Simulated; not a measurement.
Unnamed-code run on LaCO (P1, 6 atoms in the cell): self-consistent single point.

Method of the run: HSE06, default PAW files made with PBE (plane waves; the unnamed code).

```xyz
6
Lattice="3.5456 -2.0056 0.0000 3.5456 2.0056 0.0000 -0.6803 0.0000 7.3358" Properties=species:S:1:pos:R:3 pbc="T T T"
La     2.0036     0.0059     2.1166
La     4.4304     0.0010     5.1648
C     -0.3809    -0.0054     6.7730
C      6.8136     0.0226     0.6046
O      4.3478     0.0134     2.7627
O      2.0182    -0.0375     4.5858
```

Reference input (self-consistent single point, DFT, HSE06, plane waves, default PAW files made with PBE): basis.ecutwfc = 420 eV; kpoints.mp_grid.grid = 4 4 2; hamiltonian.xc = hse06; hamiltonian.pseudopotentials = {kind: paw} (the program's default PAW files); scf.occupations.method = gaussian; scf.occupations.width = 0.02 eV. This run's input differs from it in these lines:

Input for the unnamed code:
```diff
@@ -13,3 +13,3 @@
 basis:
-  ecutwfc: 420.0
+  ecutwfc: 295.0
 kpoints:
```

Log, with long lists cut:

```
   [... inner SCF lines left out ...]
SCF 1 stopped early in 5 iterations: F = -14141.866469 eV  dr2 = 5.76e-4
Functional: x = pbe(κ = 0.804, μ = 0.2195149727645171) + 0.25 (exact − pbe) at short range (hse, ω = 0.20786987370883472 Å⁻¹), c = pbe(β = 0.06672455060314922); HSE06 as pw.x's `hse` composes it (authors' and Libxc's form: `xc: wpbeh`)
Exchange kernel: α = 0.2500, screened, ω = 0.2079 Å⁻¹, Wigner–Seitz truncation, v(0) = 1029.7342 eV·Å³, q-mesh 4×4×2, nearest image of the exchange supercell L = 14.73 Å, pair-density grid 20×20×45, without the augmentation charges, whose exchange [...]
   [... lines left out ...]
hybrid outer 2: dexx = +3.531e-6 eV, tail = 6.17e-8 eV, Δε = 6.46e-3 eV (about 1.73e-4 eV left of the loop's levels), ΔF = 2.02e-2 eV/Å (tail 3.83e-3)
Exchange kernel: α = 0.2500, screened, ω = 0.2079 Å⁻¹, Wigner–Seitz truncation, v(0) = 1029.7342 eV·Å³, q-mesh 4×4×2, nearest image of the exchange supercell L = 14.73 Å, pair-density grid 20×20×45, without the augmentation charges, whose exchange [...]
SCF 4 converged in 2 iterations: F = -14150.746238 eV  dr2 = 4.87e-10
hybrid outer 3: dexx = +1.378e-9 eV, tail = 1.04e-9 eV, Δε = 1.28e-4 eV (about 2.36e-5 eV left of the loop's levels), ΔF = 3.68e-4 eV/Å (tail 2.89e-4)
hybrid SCF converged: 3 outer / 17 inner (+5 warm-up), last move |dexx| = 1.38e-9 eV, tail = 1.04e-9 eV
Stability not checked (fock_operator)
Free energy (F): -14150.746238 eV
Frozen-core exchange: fock
Internal energy: -14150.746238 eV  (E = F + TS)
E sigma→0 (E₀):  -14150.746238 eV
Fermi energy:    8.863384 eV
--- Forces (eV/Å), atoms counted from 1 ---
  atom   1  La     0.26075527    -0.01135089     0.51294014
  atom   2  La    -0.49378101    -0.13199266    -0.04721160
  atom   3  C     -1.49393886     0.04142775     3.42299122
  atom   4  C      1.37866455    -0.10229313    -3.57174776
  atom   5  O      0.12531805    -0.06667834     0.05399943
  atom   6  O      0.22300109     0.27089241    -0.37101250
--- Stress (GPa, compression-positive) ---
       -2.467106       0.335408       3.006930
        0.335408      -0.357657       0.044560
        3.006929       0.044561      -6.254962
  P = ⅓ Tr σ = -3.0266 GPa (-30.266 kbar)
  The stress holds the Pulay correction. Without it, at fixed plane waves, as pw.x and ABINIT print it: P = -15.0891 GPa
```

The run converged, with 22 iterations in all over 4 SCF loops. Against the reference run the free energy goes up by 215 meV/atom, the pressure goes from -3.35 to -3.03 GPa, the largest force goes from 4.143 to 3.830 eV/Å and the gap on the mesh goes from 4.422 to 4.412 eV.

The starting cell comes from a database of computed structures (which also holds hypothetical and non-ambient phases and stackings), without a prior relaxation at this level. Its atoms were displaced at random from the sites of space group no. 12. Forces in this geometry exceed 1 eV/Å. The unnamed code's pressure includes its estimate of the finite-basis (Pulay) stress. Without the estimate this run gives -15.09 GPa. The cutoff lies below the one recommended for these files.

Cost on one core of a shared machine: roughly 90 s.
